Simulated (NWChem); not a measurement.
|  | SMILES | formula | geometry optimised at |
|---|---|---|---|
| A | [CH3][In]([CH3])[OH] | C2H7InO | PBE0/def2-SVP |
| B | C[O][InH][CH3] | C2H7InO | PBE0/def2-SVP |
| C | CC[O][InH2] | C2H7InO | PBE0/def2-SVP |
| D | O=CO[Si@@H](F)Cl | CH2ClFO2Si | B3LYP/6-31G* (spherical d) |

### Question
Rank by dipole moment, lowest first, as NWChem gives it at PW6B95/def2-SVP; def2 core potentials past Kr. Flexible species stand in one conformer each, which need not be the lowest.

### Answer
D (1.16 D), C (1.52 D), B (1.91 D), A (2.28 D)
